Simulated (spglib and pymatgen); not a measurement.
Space group Cmcm (No. 63); a = 9.101 Å, b = 10.289 Å, c = 9.168 Å, α = 90.00°, β = 90.00°, γ = 90.00°

```csv
atom,site,symmetry,x,y,z
La,4c,m2m,0.0000,0.1219,0.7500
Al,8f,m..,0.0000,0.6217,0.0519
Al,8e,2..,0.2295,0.0000,0.0000
Al,8f,m..,0.0000,0.1639,0.1021
Al,8g,..m,0.2726,0.1350,0.2500
Al,8g,..m,0.1483,0.3692,0.2500
Ru,8d,-1,0.2500,0.2500,0.0000
```

### Question
How many optical modes are there at Γ, of which symmetry, and which show in IR and Raman spectra?

### Answer
Point group mmm, 26 atoms in the primitive cell, 78 modes. Γ = 10Ag + 9B1g + 6B2g + 8B3g + 8Au + 12B1u + 14B2u + 11B3u. Acoustic: B1u + B2u + B3u. IR active: 11B1u + 13B2u + 10B3u. Raman active: 10Ag + 9B1g + 6B2g + 8B3g. Silent: 8Au. (Labels as in phonopy's character tables, standard setting.)

### Question
Which tensor components does the point group allow?

### Answer
- Point group = mmm
- Centre of inversion = yes
- Chiral (Sohncke) group = no
- Spontaneous polarisation = forbidden
- Dielectric tensor = 3 independent; non-zero ε11, ε22, ε33
- Piezoelectric tensor = all zero
- Elastic tensor = 9 independent; non-zero C11, C12, C13, C22, C23, C33, C44, C55, C66

(Cartesian frame: a along x, b in the xy plane; Voigt indices.)

Structure: Materials Project mp-1211269, relaxed with DFT. Worked out with spglib and pymatgen to 0.01 Å.
